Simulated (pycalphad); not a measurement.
# Phase fractions of Y-7.471Cu (wt.%)

All values are pycalphad results on the COST 507 light-alloy database (1999) (1 atm), not direct measurements. The database dates from 1999; later assessments differ in places, in temperatures and in the compounds included. Amounts are mole fractions of atoms. Diffusion is slow at the low end, where real alloys seldom reach equilibrium.

| T (°C) | liquid | hcp | CUY |
|---|---|---|---|
| 1427 | 1.000 | - | - |
| 1327 | 0.595 | 0.405 | - |
| 1227 | 0.433 | 0.567 | - |
| 1127 | 0.368 | 0.632 | - |
| 1027 | ? | ? | - |
| 927 | 0.308 | 0.692 | - |
| 827 | 0.291 | 0.709 | - |
| 727 | - | 0.797 | 0.203 |
| 627 | - | 0.797 | 0.203 |
| 527 | - | 0.797 | 0.203 |
| 427 | - | 0.797 | 0.203 |
| 327 | - | 0.797 | 0.203 |
| 227 | - | 0.797 | 0.203 |

### Question
Complete the blanks.

### Answer

- 1027, liquid: 0.331
- 1027, hcp: 0.669

Database names, with the compositions (at.%) that they take in these runs: CUY: Y 50 Cu 50.
